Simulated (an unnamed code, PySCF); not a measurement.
BrGeH3Zn, SMILES [GeH3][Zn][Br]. Atoms are numbered in the order given.

```xyz
6

Zn    -0.0014     0.0000    -0.0207
Br    -0.0039     0.0000    -2.2677
Ge     0.0012     0.0000     2.3471
H      1.2431     0.7167     2.9051
H     -1.2394     0.7167     2.9079
H      0.0019    -1.4333     2.9066
```

Geometry optimised at ωB97X-D3(BJ)/def2-SVP. The structure was generated by enumeration; whether it is a known compound was not checked.

Two levels are set side by side: PBE-D3(BJ)/def2-SVP (unnamed code) and ωB97X-D3(BJ)/def2-SVP (PySCF). Each level has its own optimised geometry; the coordinates shown are those of the second. Frequencies come from the Hessian of PySCF at each geometry. Differences are taken from unrounded values.

```tsv
quantity	ωB97X-D3(BJ)	PBE-D3(BJ)	PBE-D3(BJ) minus ωB97X-D3(BJ)
mean bond length (Å)	1.846	1.860	0.014
bond Zn1–Br2 (Å)	2.247	2.265	0.018
bond Zn1–Ge3 (Å)	2.368	2.378	0.011
bond Ge3–H4 (Å)	1.539	1.553	0.014
bond Ge3–H5 (Å)	1.539	1.553	0.014
bond Ge3–H6 (Å)	1.539	1.553	0.014
highest harmonic wavenumber (cm⁻¹)	2173	2078	-95
mean harmonic wavenumber (cm⁻¹)	894	846	-48
zero-point energy (kcal/mol)	15.33	14.51	-0.82
```

Exact exchange shortens and stiffens bonds; PBE has none. Differences between two approximate levels are no errors against the true value.
